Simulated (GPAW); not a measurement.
**Magnetic state of SrFe2Se2 from several starts**

Wanted: the moments of SrFe2Se2 and the energy of each order that was tried.

Main program and level: GPAW 26.7.0; LDA; plane waves with GPAW's PAW setups, scalar-relativistic.

## Step 1: The structure

Symmetry: P-3m1, No. 164, trigonal system. The conventional cell has a = 4.151 Å, b = 4.151 Å, c = 6.873 Å, α = 90.00°, β = 90.00°, γ = 120.00°. Nearest to Sr lie 6 Se at 2.96 Å. Nearest to Fe lie 4 Se at 2.54 Å. Nearest to Se lie 4 Fe at 2.54 Å and 3 Sr at 2.96 Å. invented: CaCu2S2 (P-3m1) with Se for S, Sr for Ca, Fe for Cu. Farther neighbours and most contacts between anions are not listed.

The cell is a made-up one and need not be a known phase.

## Step 2: Run 1 (ferro ++)

Parallel moments need no larger cell; this start tests for a ferromagnetic state only.

The input, order1.py:

```python
import json
import numpy as np
from ase import Atoms
from ase.parallel import paropen, parprint
from gpaw import GPAW

atoms = Atoms(['Sr', 'Fe', 'Fe', 'Se', 'Se'],
    cell=[[4.151336, 0.0, 0.0],
         [-2.075668, 3.595163, 0.0],
         [0.0, 0.0, 6.872885]],
    scaled_positions=[[0.0, 0.0, 0.0],
         [0.33333333, 0.66666667, 0.37649],
         [0.66666667, 0.33333333, 0.62351],
         [0.33333333, 0.66666667, 0.7463],
         [0.66666667, 0.33333333, 0.2537]],
    pbc=True,
    magmoms=[0.0, 4.0, 4.0, 0.0, 0.0])
atoms.calc = GPAW(mode={'name': 'pw', 'ecut': 550},
    xc='LDA',
    kpts={'size': (6, 6, 6), 'gamma': True},
    occupations={'name': 'fermi-dirac', 'width': 0.05},
    convergence={'density': 1e-05, 'energy': 1e-05},
    maxiter=200,
    symmetry={'tolerance': 1e-4},
    txt='order1.txt')
e = atoms.get_potential_energy(force_consistent=True)
res = {'free_energy': e, 'energy_sigma0': atoms.get_potential_energy(), 'fermi_energy': atoms.calc.get_fermi_level()}
res['moments'] = atoms.get_magnetic_moments().tolist()
res['total'] = atoms.get_magnetic_moment()
parprint('site moments (muB):', np.round(res['moments'], 3))
parprint(f"total moment: {res['total']:.3f} muB")
parprint(f'free energy: {e:.6f} eV')
atoms.calc.write('order1.gpw')
with paropen('results.json', 'w') as f:
    json.dump(res, f)
```

Run with:

```console
OMP_NUM_THREADS=1 mpirun -n 2 gpaw python order1.py > order1.log
```

Numbers of over 12 decimals in the logs are rounded to 6 here.

The program printed:

```text
site moments (muB): [-0.009  2.755  2.755  0.066  0.066]
total moment: 6.003 muB
free energy: -32.944736 eV

--- order1.txt ---
Input parameters:
  mode=PW(ecut=550),
  convergence={'density': 1e-05, 'energy': 1e-05},
  kpts=MonkhorstPack(size=(6, 6, 6), gamma=True),
  maxiter=200,
  occupations=Occupations(name='fermi-dirac', width=0.05),
  symmetry=Symmetry(tolerance=0.0001),
  xc=XC(name='LDA')

Diagonalizing LCAO Hamiltonian
Converting LCAO to pw mode

         Se
             Fe

         Fe
             Se

       Sr

Atoms  # Å, Bohr magnetons
|   | symbol |         x |        y |        z |    initial magnetic moments |
|---|--------|-----------|----------|----------|-----------------------------|
| 0 |     Sr |  0.000000 | 0.000000 | 0.000000 | ( 0.0000,  0.0000,  0.0000) |
| 1 |     Fe | -0.000000 | 2.396775 | 2.587572 | ( 0.0000,  0.0000,  4.0000) |
| 2 |     Fe |  2.075668 | 1.198388 | 4.285313 | ( 0.0000,  0.0000,  4.0000) |
| 3 |     Se | -0.000000 | 2.396775 | 5.129234 | ( 0.0000,  0.0000,  0.0000) |
| 4 |     Se |  2.075668 | 1.198388 | 1.743651 | ( 0.0000,  0.0000,  0.0000) |

Unit cell  # Å
| periodic |         x |        y |        z |  lengths |     angles |
|----------|-----------|----------|----------|----------|------------|
|      yes |  4.151336 | 0.000000 | 0.000000 | 4.151336 |  90.000000 |
|      yes | -2.075668 | 3.595163 | 0.000000 | 4.151336 |  90.000000 |
|      yes |  0.000000 | 0.000000 | 6.872885 | 6.872885 | 119.999996 |

Number of symmetries: 12

BZ-sampling:
  Number of BZ points: 216
  Number of IBZ points: 34

  Monkhorst-Pack size: [6, 6, 6]
  Monkhorst-Pack shift: [0.083333, 0.083333, 0.083333]

K-points  # in reciprocal-cell coordinates
|     |                                coordinates |     weight |
|-----|--------------------------------------------|------------|
|   0 | (  0.00000000,   0.00000000,   0.00000000) | 0.00462963 |
|   1 | (  0.00000000,   0.00000000,   0.16666667) | 0.00925926 |
|   2 | (  0.00000000,   0.00000000,   0.33333333) | 0.00925926 |
|   3 | (  0.00000000,   0.00000000,   0.50000000) | 0.00462963 |
|   4 | (  0.16666667,   0.00000000,  -0.33333333) | 0.02777778 |
|   5 | (  0.16666667,   0.00000000,  -0.16666667) | 0.02777778 |
|   6 | (  0.16666667,   0.00000000,   0.00000000) | 0.02777778 |
|   7 | (  0.16666667,   0.00000000,   0.16666667) | 0.02777778 |
|   8 | (  0.16666667,   0.00000000,   0.33333333) | 0.02777778 |
|   9 | (  0.16666667,   0.00000000,   0.50000000) | 0.02777778 |
| ... |                                            |            |
|  33 | (  0.50000000,   0.50000000,   0.50000000) | 0.01388889 |

Plane wave coefficients: 3030
Cutoff: 550.0 eV

Spin-components: 2 (collinear spins)
Bands:           31
Projectors:      27
Spin-degeneracy: 1
Datatype:        complex128

Parallelization:
  kpt:    2
  domain: 1
  band:   1

Density:
  Valence electrons: 38.0
  Components: 2
  Grid points: [24 24 40]
  Charge: 0.0  # |e|

Potential:
  Grid points: [24 24 40]

species:
  Sr:
    name:    Strontium
    Z:       38.0
    valence: 10
    core:    28
    charge:  0.0  # [|e|]
    compensation charges:
      type: gauss
      rc: 0.40  # [Å]
      lmax: 2
    cutoffs:
      filter: 2.39  # [Å]
      core: 1.85  # [Å]
    projectors
    | kind |    occ | energy [eV] | rcut [Å] |
    |------|--------|-------------|----------|
    |   4s |  2.000 |     -40.901 |    1.291 |
    |   5s |  2.000 |      -3.641 |    1.291 |
    |   4p |  6.000 |     -22.864 |    1.291 |
    |    p |        |       4.348 |    1.291 |
    |    d |        |       0.000 |    1.254 |

    Using partial waves for Sr as LCAO basis

  Fe:
    name:    Iron
    Z:       26.0
    valence: 8
    core:    18
    charge:  0.0  # [|e|]
    compensation charges:
      type: gauss
      rc: 0.33  # [Å]
      lmax: 2
    cutoffs:
      filter: 2.06  # [Å]
      core: 2.67  # [Å]
    projectors
    | kind |    occ | energy [eV] | rcut [Å] |
    |------|--------|-------------|----------|
    |   4s |  2.000 |      -5.481 |    1.164 |
    |   4p |  0.000 |      -1.431 |    1.058 |
    |   3d |  6.000 |      -7.753 |    1.058 |
    |    s |        |      21.730 |    1.164 |
    |    p |        |      25.780 |    1.058 |
    |    d |        |      19.459 |    1.058 |

    Using partial waves for Fe as LCAO basis

  Se:
    name:    Selenium
    Z:       34.0
    valence: 6
    core:    28
    charge:  0.0  # [|e|]
    compensation charges:
      type: gauss
      rc: 0.27  # [Å]
      lmax: 2
    cutoffs:
      filter: 1.77  # [Å]
      core: 2.67  # [Å]
    projectors
    | kind |    occ | energy [eV] | rcut [Å] |
    |------|--------|-------------|----------|
    |   4s |  2.000 |     -17.472 |    0.847 |
    |   4p |  4.000 |      -6.656 |    1.005 |
    |    s |        |       9.739 |    0.847 |
    |    p |        |      20.555 |    1.005 |
    |    d |        |       0.000 |    0.847 |

    Using partial waves for Se as LCAO basis

Reference energy: -287546.961086  # eV

eigensolver:
  PPCG
  Converge bands: occupied
  niter=2

density mixing:
  MSR1-Mixer
  Pratt-step length: 0.05
  Maximum mixing coefficient: 0.75
  Old densities: 10
  SVD Regularization: 0.005
  Good broyden scale: 1.0
  Trust region scale: 1.0
  Backstep threshold: 4.0
  History deletion threshold: 6.0
  Fourier metric: weight=20.0, sigma=0.015

occupation numbers:
  Fermi-Dirac:
    width: 0.0500  # eV

poisson solver:
  ecut: 4400.0  # eV

xc functional:
  name: None

convergence criteria:
- Maximum integral of absolute [dens]ity change: 1e-05 electrons / valence electron
- Maximum [total energy] change in last 3 cyles: 1e-05 eV / valence electron
- Maximum integral of absolute [eigenst]ate change: 4e-08 eV^2 / valence electron
maximum number of iterations: 200

SCF iterations
|iter     |      energy | eigst |  dens |  magmom |
|---------|-------------|-------|-------|---------|
|iter:   1|       0s |  -33.066901 | +0.41 |       |  +8.0190|
|iter:   2|      10s |  -32.850379 | -1.27 | -0.88 |  +7.9181|
|iter:   3|      19s |  -32.816815 | -1.58 | -0.94 |  +7.2262|
|iter:   4|      29s |  -32.897600 | -1.87 | -1.16 |  +6.4301|
|iter:   5|      39s |  -32.922760 | -2.48 | -1.60 |  +5.9917|
|iter:   6|      48s |  -32.924182 | -3.39 | -2.23 |  +5.9648|
|iter:   7|      58s |  -32.924101 | -4.12 | -2.53 |  +5.9881|
|iter:   8|      68s |  -32.924169c| -4.77 | -3.04 |  +5.9990|
|iter:   9|      78s |  -32.924164c| -5.41 | -3.55 |  +6.0024|
|iter:  10|      87s |  -32.924166c| -5.81 | -4.04 |  +6.0031|
|iter:  11|      97s |  -32.924165c| -6.34 | -4.46 |  +6.0032|
|iter:  12|     107s |  -32.924165c| -6.82 | -4.92 |  +6.0031|
|iter:  13|     115s |  -32.924165c| -7.20 | -5.24c|  +6.0031|
|iter:  14|     122s |  -32.924165c| -7.58c| -5.33c|  +6.0031|

Converged in 14 steps
Energy contributions relative to reference atoms: (reference = -287546.961086)

Energy contributions:
  Kinetic:          47.355199
  Coulomb:         -37.854908
  Zero:             -0.379294
  External:          0.000000
  Xc:              -42.024591
  Entropy:          -0.041141
  Spinorbit:         0.000000
  ----------------------------
  Free energy:     -32.944736
  Extrapolated:    -32.924165

dipole moment: (-8.118148, -14.061046, -26.880549)  # |e|*Ang

Total magnetic moment: (0.000000, 0.000000, 6.003059)

Local magnetic moments
|        x |        y |         z |
|----------|----------|-----------|
| 0.000000 | 0.000000 | -0.009251 |  # Sr   0
| 0.000000 | 0.000000 |  2.755240 |  # Fe   1
| 0.000000 | 0.000000 |  2.755240 |  # Fe   2
| 0.000000 | 0.000000 |  0.066108 |  # Se   3
| 0.000000 | 0.000000 |  0.066108 |  # Se   4

Fermi level: 7.499
Eigenvalues  # (at kpt = [0.000, 0.000, 0.000])
| band index |      eig [eV] | occ [0-1] |      eig [eV] | occ [0-1] |
|------------|---------------|-----------|---------------|-----------|
|          0 |       -27.645 |     1.000 |       -27.651 |     1.000 |
|        ... |               |           |               |           |
|         10 |         2.840 |     1.000 |         3.785 |     1.000 |
|         11 |         3.073 |     1.000 |         3.884 |     1.000 |
|         12 |         4.616 |     1.000 |         6.589 |     1.000 |
|         13 |         4.616 |     1.000 |         6.589 |     1.000 |
|         14 |         5.240 |     1.000 |         7.585 |     0.153 |
|         15 |         5.489 |     1.000 |         7.743 |     0.008 |
|         16 |         5.489 |     1.000 |         7.743 |     0.007 |
|         17 |         6.394 |     1.000 |         7.811 |     0.002 |
|         18 |         6.394 |     1.000 |         8.223 |     0.000 |
|         19 |         6.968 |     1.000 |         8.624 |     0.000 |
|         20 |         7.143 |     0.999 |         8.625 |     0.000 |
|         21 |         7.143 |     0.999 |         8.907 |     0.000 |
|         22 |         7.534 |     0.333 |         8.908 |     0.000 |
|         23 |         9.170 |     0.000 |         9.795 |     0.000 |
|         24 |         9.617 |     0.000 |        10.165 |     0.000 |
|         25 |        10.278 |     0.000 |        10.458 |     0.000 |
|        ... |               |           |               |           |
|         30 |        12.861 |     0.000 |        13.487 |     0.000 |

No gap
No difference between direct/indirect transitions
```

The job ended after 2.3 min (2 MPI ranks of Arm Neoverse N1, shared host; peak memory 0.54 GiB; 4.6 min of CPU time).

Spin moment in the augmentation sphere by atom:

| atom | spin moment in the augmentation sphere (μB) |
| --- | --- |
| Sr1 | -0.01 |
| Fe2 | 2.76 |
| Fe3 | 2.76 |
| Se4 | 0.07 |
| Se5 | 0.07 |

This step gave:

| Property | Result |
| --- | --- |
| magnetization | 6.003 μB |
| final state | ferromagnetic |

After 14 cycles the largest moment stands at 2.76 μB.

(Continued in part 2 of 2.)

[Logs and program files are shortened in this print: banners, set-up blocks, solver, clock and traceback lines can be left out without a mark of their own.]

[Logs are printed without paths, hosts, clocks, repeated set-up lines and the standing remarks that a program may print on its own settings, such as how far it seeks lower states.]

[Hosts, paths, dates, database ids (printed as entryN), source tags and the programs' standing remarks are cut or masked in the printed files.]

[Where a cell is said to come from a database of computed structures, the database is the Materials Project.]
